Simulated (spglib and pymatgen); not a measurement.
**Zr3N4: a form to analyse**

```cif
data_N16Zr12
_chemical_formula_sum 'Zr12 N16'
_space_group_name_H-M_alt 'Pnma'
_space_group_IT_number 62
_space_group_name_Hall '-P 2ac 2n'
_cell_length_a 9.80181
_cell_length_b 3.28362
_cell_length_c 10.82413
_cell_angle_alpha 90.000
_cell_angle_beta 90.000
_cell_angle_gamma 90.000
loop_
_atom_site_label
_atom_site_type_symbol
_atom_site_symmetry_multiplicity
_atom_site_Wyckoff_symbol
_atom_site_fract_x
_atom_site_fract_y
_atom_site_fract_z
_atom_site_occupancy
Zr1 Zr 4 c 0.23089 0.25000 0.85267 1
Zr2 Zr 4 c 0.10671 0.25000 0.59363 1
Zr3 Zr 4 c 0.06902 0.25000 0.12470 1
N1 N 4 c 0.10303 0.75000 0.47218 1
N2 N 4 c 0.00546 0.25000 0.77436 1
N3 N 4 c 0.35708 0.25000 0.48142 1
N4 N 4 c 0.26286 0.25000 0.21477 1
```

Task: With the formal charges Zr +4, N -3, give the electrostatic site potentials and the Ewald energy per formula unit.

Result: Ewald energy -459.83 eV per Zr3N4 (-44367 kJ/mol). Potentials: Zr (4c at 0.231, 0.250, 0.853) -42.37 V, Zr (4c at 0.107, 0.250, 0.594) -44.64 V, Zr (4c at 0.069, 0.250, 0.125) -42.22 V, N (4c at 0.103, 0.750, 0.472) 33.14 V, N (4c at 0.005, 0.250, 0.774) 33.25 V, N (4c at 0.357, 0.250, 0.481) 34.12 V, N (4c at 0.263, 0.250, 0.215) 33.74 V (zero of potential: the cell average). This is the point-charge term alone, without repulsion, polarisation or covalency.

The structure is the DFT-relaxed one (GGA, GGA+U or r2SCAN) of Materials Project entry mp-277. Analysis: spglib and pymatgen, 0.01 Å.
